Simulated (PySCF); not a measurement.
Gas-phase reaction: 6 GeI₂ + 2 O₃ = 3 GeO₂ + 3 GeI₄

Method: PySCF energies plus ideal-gas RRHO corrections (1 bar). † marks an energy on the PBE0/def2-TZVP geometry and frequencies; other levels use their own. MP2 freezes the core. All species are closed-shell singlets. I: scalar-relativistic def2 core potential, no spin-orbit coupling. Ge: all electrons, no relativistic terms. GeO₂: computed as isolated molecules; such fragments, hydroxides, amides, oligomers or adducts are transient or little studied in the gas. MP2 isn't extrapolated to the basis-set limit. Strong static correlation: O₃.

| level | ΔH°(298 K), kJ |
|---|---|
| MP2/def2-TZVPP† | -1351 |
| PBE0/def2-QZVP† | … |
| PBE0/def2-SVP† | … |
| PBE0/def2-TZVP | -987 |
| r2SCAN/def2-TZVP† | -1041 |
| LDA/def2-TZVP† | … |

### Question
What belongs in the gaps?

### Answer

- PBE0/def2-QZVP†, ΔH°(298 K), kJ: -995
- PBE0/def2-SVP†, ΔH°(298 K), kJ: -887
- LDA/def2-TZVP†, ΔH°(298 K), kJ: -971
